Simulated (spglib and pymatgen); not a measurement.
## K$_{3}$FeF$_{6}$: one structure

```cif
data_F24Fe4K12
_chemical_formula_sum 'K12 Fe4 F24'
_space_group_name_H-M_alt 'Fm-3m'
_space_group_IT_number 225
_space_group_name_Hall '-F 4 2 3'
_cell_length_a 8.76187
_cell_length_b 8.76187
_cell_length_c 8.76187
_cell_angle_alpha 90.000
_cell_angle_beta 90.000
_cell_angle_gamma 90.000
loop_
_atom_site_label
_atom_site_type_symbol
_atom_site_symmetry_multiplicity
_atom_site_Wyckoff_symbol
_atom_site_fract_x
_atom_site_fract_y
_atom_site_fract_z
_atom_site_occupancy
K1 K 8 c 0.25000 0.25000 0.25000 1
K2 K 4 b 0.50000 0.50000 0.50000 1
Fe1 Fe 4 a 0.00000 0.00000 0.00000 1
F1 F 24 e 0.00000 0.00000 0.22029 1
```

Task: Compute the powder pattern for Co Kα radiation (λ = 1.79026 Å).

Result: Simulated powder pattern, Co Kα, λ = 1.79026 Å (kinematic, ideal powder, no thermal factors, no anomalous dispersion; the 30 strongest lines at most, above 1 %, up to 2θ = 90°):

```json
[
 {"2θ (°)": "20.38", "d (Å)": "5.059", "I/Imax (%)": "18", "hkl": "(111)"},
 {"2θ (°)": "23.58", "d (Å)": "4.381", "I/Imax (%)": "22", "hkl": "(200)"},
 {"2θ (°)": "33.59", "d (Å)": "3.098", "I/Imax (%)": "100", "hkl": "(220)"},
 {"2θ (°)": "41.45", "d (Å)": "2.529", "I/Imax (%)": "14", "hkl": "(222)"},
 {"2θ (°)": "48.24", "d (Å)": "2.190", "I/Imax (%)": "66", "hkl": "(400)"},
 {"2θ (°)": "54.37", "d (Å)": "1.959", "I/Imax (%)": "5.6", "hkl": "(420)"},
 {"2θ (°)": "60.06", "d (Å)": "1.789", "I/Imax (%)": "30", "hkl": "(422)"},
 {"2θ (°)": "64.13", "d (Å)": "1.686", "I/Imax (%)": "5.8", "hkl": "(511)+(333)"},
 {"2θ (°)": "70.61", "d (Å)": "1.549", "I/Imax (%)": "34", "hkl": "(440)"},
 {"2θ (°)": "74.37", "d (Å)": "1.481", "I/Imax (%)": "2.2", "hkl": "(531)"},
 {"2θ (°)": "75.61", "d (Å)": "1.460", "I/Imax (%)": "2.3", "hkl": "(442)+(600)"},
 {"2θ (°)": "80.50", "d (Å)": "1.385", "I/Imax (%)": "18", "hkl": "(620)"},
 {"2θ (°)": "85.32", "d (Å)": "1.321", "I/Imax (%)": "1.8", "hkl": "(622)"}
]
```

Structure: Materials Project mp-1111491, relaxed with DFT. Analysis: spglib and pymatgen, 0.01 Å.
